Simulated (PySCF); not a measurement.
H5NbO5, multiplicity 1. Atoms are numbered in the order given.

```xyz
11

Nb     0.0463    -0.0279     0.0000
O     -0.3700     1.8570     0.0000
H     -1.2539     2.2450     0.0000
O      0.1086    -1.9182     0.0000
H     -0.1591    -2.8407     0.0000
O      1.0489     0.1523     1.6172
H      1.1554     1.0198     2.0306
O     -1.9011    -0.1510     0.0000
H     -2.2782    -1.0401     0.0000
O      1.0489     0.1523    -1.6172
H      1.1554     1.0198    -2.0306
```

Geometry optimised at B3LYP-D3(BJ)/def2-SVP. The spin state was assumed, not searched. The def2 effective core potentials stand for the cores of Nb; spin–orbit coupling is left out. The values are those of a single conformer.

These are PBE/def2-TZVP run with PySCF values and carry that method's errors.

ESP charges are fitted to the potential on shells at 1.4 to 2.0 van der Waals radii. Atomic charges (e):

```tsv
atom	ESP fit	Mulliken
Nb1	…	1.68
O2	…	-0.66
H3	…	0.34
O4	…	-0.66
H5	…	0.32
O6	…	-0.66
H7	…	0.33
O8	…	-0.67
H9	…	0.31
O10	…	-0.66
H11	…	0.33
```

Fill in the missing entries. (An estimate is asked for; the answer gives what the named calculation found.)


- Nb1, ESP fit: 1.41
- O2, ESP fit: -0.77
- H3, ESP fit: 0.46
- O4, ESP fit: -0.64
- H5, ESP fit: 0.42
- O6, ESP fit: -0.68
- H7, ESP fit: 0.43
- O8, ESP fit: -0.77
- H9, ESP fit: 0.41
- O10, ESP fit: -0.68
- H11, ESP fit: 0.43
